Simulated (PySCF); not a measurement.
Gas-phase reaction: GaBr₃ + 3 HBr → GaH₃ + 3 Br₂

Energies from PySCF, thermal terms from the rigid-rotor harmonic-oscillator model, ideal gas at 1 bar. † marks an energy on the PBE0/def2-TZVP geometry and frequencies. CCSD(T) freezes the core. All species are closed-shell singlets. B3LYP is the form with VWN-RPA correlation. Br, Ga: all electrons, no relativistic terms. GaH₃: computed as isolated molecules; such fragments, hydroxides, amides, oligomers or adducts are transient or little studied in the gas. CCSD(T) isn't extrapolated to the basis-set limit.

B3LYP/def2-TZVP† gives ΔH°(298 K) = 621 kJ.

What do CCSD(T)/def2-SVP†, M06-2X/def2-TZVP†, r2SCAN/def2-TZVP† give?

CCSD(T)/def2-SVP†: 715 kJ; M06-2X/def2-TZVP†: 678 kJ; r2SCAN/def2-TZVP†: 664 kJ. For scale, ΔH°(298 K) is 621 kJ at this level, 649 kJ at ωB97M-V/def2-TZVP†, and runs from 510 to 752 kJ over the 20 levels computed.
